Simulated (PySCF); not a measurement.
Gas-phase reaction: 3 AlH + H2 + C3H4 (allene) → 3 AlCH3

Method: PySCF energies plus ideal-gas RRHO corrections (1 bar). † marks an energy on the PBE0/def2-TZVP geometry and frequencies. MP2 freezes the core. All species are closed-shell singlets. B3LYP is the form with VWN-RPA correlation. AlCH3: computed as isolated molecules; such fragments, hydroxides, amides, oligomers or adducts are transient or little studied in the gas. MP2 isn't extrapolated to the basis-set limit.

B3LYP/def2-TZVP† gives ΔH°(298 K) = -366 kJ.

**Question.** What do MP2/def2-SVP†, ωB97X-V/def2-TZVP†, ωB97M-V/def2-TZVP† give?

**Answer.** MP2/def2-SVP†: -410 kJ; ωB97X-V/def2-TZVP†: -407 kJ; ωB97M-V/def2-TZVP†: -398 kJ. For scale, ΔH°(298 K) is -366 kJ at this level, -398 kJ at ωB97M-V/def2-TZVP†, and runs from -459 to -228 kJ over the 20 levels computed.
